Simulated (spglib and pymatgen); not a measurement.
```cif
data_Dy8Pd4Si12
_chemical_formula_sum 'Dy8 Si12 Pd4'
_space_group_name_H-M_alt 'P63/mmc'
_space_group_IT_number 194
_space_group_name_Hall '-P 6c 2c'
_cell_length_a 8.21605
_cell_length_b 8.21605
_cell_length_c 7.88134
_cell_angle_alpha 90.000
_cell_angle_beta 90.000
_cell_angle_gamma 120.000
loop_
_atom_site_label
_atom_site_type_symbol
_atom_site_symmetry_multiplicity
_atom_site_Wyckoff_symbol
_atom_site_fract_x
_atom_site_fract_y
_atom_site_fract_z
_atom_site_occupancy
Dy1 Dy 6 h 0.51178 0.02356 0.25000 1
Dy2 Dy 2 b 0.00000 0.00000 0.25000 1
Si1 Si 12 k 0.16566 0.33132 0.00162 1
Pd1 Pd 4 f 0.33333 0.66667 0.04447 1
```

**Question.** Do the factor-group analysis of the Γ-point phonons.

**Answer.** Point group 6/mmm, 24 atoms in the primitive cell, 72 modes. Γ = 4A1g + 2A2g + 5B1g + B2g + 5E1g + 7E2g + A1u + 5A2u + 2B1u + 4B2u + 7E1u + 5E2u. Acoustic: A2u + E1u. IR active: 4A2u + 6E1u. Raman active: 4A1g + 5E1g + 7E2g. Silent: 2A2g + 5B1g + B2g + A1u + 2B1u + 4B2u + 5E2u. (Labels as in phonopy's character tables, standard setting.)

**Question.** State what symmetry allows for the dielectric, piezoelectric and elastic tensors.

**Answer.** Point group: 6/mmm
Centre of inversion: yes
Chiral (Sohncke) group: no
Spontaneous polarisation: forbidden
Dielectric tensor: 2 independent; non-zero ε11, ε22, ε33
Piezoelectric tensor: all zero
Elastic tensor: 5 independent; non-zero C11, C12, C13, C22, C23, C33, C44, C55, C66

(Cartesian frame: a along x, b in the xy plane; Voigt indices.)

Structure: Materials Project mp-1213111, relaxed with DFT. By spglib and pymatgen, symprec 0.01 Å.
